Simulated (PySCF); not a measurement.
Gas-phase reaction: 2 GeH3 = Ge2H6

Energies from PySCF, thermal terms from the rigid-rotor harmonic-oscillator model, ideal gas at 1 bar. † marks an energy on the PBE0/def2-TZVP geometry and frequencies; other levels use their own. CCSD(T) freezes the core. 6-31G* has spherical d functions here. Open shells (unrestricted): GeH3 (multiplicity 2); the rest are closed-shell singlets. B3LYP is the form with VWN-RPA correlation. Ge: all electrons, no relativistic terms. GeH3: computed as isolated molecules; such fragments, hydroxides, amides, oligomers or adducts are transient or little studied in the gas. CCSD(T) isn't extrapolated to the basis-set limit; its ΔH°(298 K) is -273.9 kJ in def2-SVP and -294.5 kJ in def2-TZVPP. The harmonic model lacks anharmonicity and excited electronic states, which grow with temperature; levels with a mode under 35 cm⁻¹ are left out. Internal rotation in Ge2H6 is treated as a harmonic vibration of one conformer, which makes the entropy rough.

ΔH° and ΔS° at 298 K: B3LYP/6-31G* -273 kJ, -159 J/K; CCSD(T)/def2-SVP† -274 kJ, -160 J/K; HF/6-31G* -208 kJ, -161 J/K; M06-2X/def2-TZVP† -262 kJ, -160 J/K.

Q: With the heat capacities included, give log10 K (1 bar) at 500, 600, 800, 1200, 2500 K from B3LYP/6-31G*, CCSD(T)/def2-SVP†, HF/6-31G*, M06-2X/def2-TZVP†.

A: 
```
T (K)  B3LYP/6-31G*  CCSD(T)/def2-SVP†  HF/6-31G*  M06-2X/def2-TZVP†
-----  ------------  -----------------  ---------  -----------------
500            20.3               20.3       13.4               19.1
600            15.6               15.6        9.8               14.6
800             9.7                9.7        5.3                8.9
1200            3.9                3.9        0.9                3.4
2500           -1.9               -1.9       -3.4               -2.1
```
